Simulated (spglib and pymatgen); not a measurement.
An unreduced description of a crystal follows.

```
ZnWO4
1.0
    4.67672     0.00000     0.00000
    4.67672     5.72971     0.00000
    4.62622     0.00000     4.93619
O W Zn
8 2 2
Direct
  0.72014   0.26691   0.54391
  0.10110   0.74945   0.20617
  0.46792   0.01913   0.04391
  0.81396   0.53659   0.70617
  0.16556   0.74945   0.57633
  0.51160   0.26691   0.23859
  0.25938   0.01913   0.73859
  0.87842   0.53659   0.07633
  0.42089   0.46189   0.39125
  0.55863   0.82415   0.89125
  0.41612   0.96666   0.39125
  0.56340   0.31938   0.89125
```

**Question.** Determine the space group and list the independent atoms.

**Answer.** Monoclinic, point group 2/m, Pearson symbol mP12; the primitive cell holds 12 atoms. Sites, in one of the equivalent choices of origin:

Space group P2/c (No. 13); a = 4.677 Å, b = 5.730 Å, c = 4.936 Å, α = γ = 90.00°, β = 90.59°

| atom | site | symmetry | x | y | z |
|---|---|---|---|---|---|
| Zn | 2f | 2 | 0.5000 | 0.3236 | 0.2500 |
| W | 2e | 2 | 0.0000 | 0.1811 | 0.7500 |
| O | 4g | 1 | 0.2173 | 0.1064 | 0.4351 |
| O | 4g | 1 | 0.2569 | 0.6239 | 0.4027 |

The structure is the DFT-relaxed one (GGA, GGA+U or r2SCAN) of Materials Project entry mp-18918. Worked out with spglib and pymatgen to 0.01 Å.
